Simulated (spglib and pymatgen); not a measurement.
Consider the following.

```
CELL_PARAMETERS angstrom
      0.00000     4.54373     4.54373
      4.54373     0.00000     4.54373
      4.54373     4.54373     0.00000
ATOMIC_POSITIONS crystal
  Ba 0.75000 0.75000 0.75000
  Ba 0.25000 0.25000 0.25000
  Ba 0.50000 0.50000 0.50000
  W  0.00000 0.00000 0.00000
  O  0.78553 0.21447 0.78553
  O  0.21447 0.78553 0.21447
  O  0.78553 0.21447 0.21447
  O  0.21447 0.78553 0.78553
  O  0.78553 0.78553 0.21447
  O  0.21447 0.21447 0.78553
```

Q: What is the symmetry of this crystal? Give space group, standard cell and sites.

A: Cubic, point group m-3m, Pearson symbol cF40; the primitive cell holds 10 atoms. Sites, in one of the equivalent choices of origin:

Space group Fm-3m (No. 225); a = b = c = 9.0875 Å, α = β = γ = 90.00°

| atom | site | symmetry | x | y | z |
|---|---|---|---|---|---|
| Ba | 8c | -43m | 0.2500 | 0.2500 | 0.2500 |
| Ba | 4b | m-3m | 0.5000 | 0.5000 | 0.5000 |
| W | 4a | m-3m | 0.0000 | 0.0000 | 0.0000 |
| O | 24e | 4m.m | 0.0000 | 0.0000 | 0.2145 |

Coordinates from mp-22086 of the Materials Project (computed, not measured). (spglib and pymatgen; tolerance 0.01 Å.)
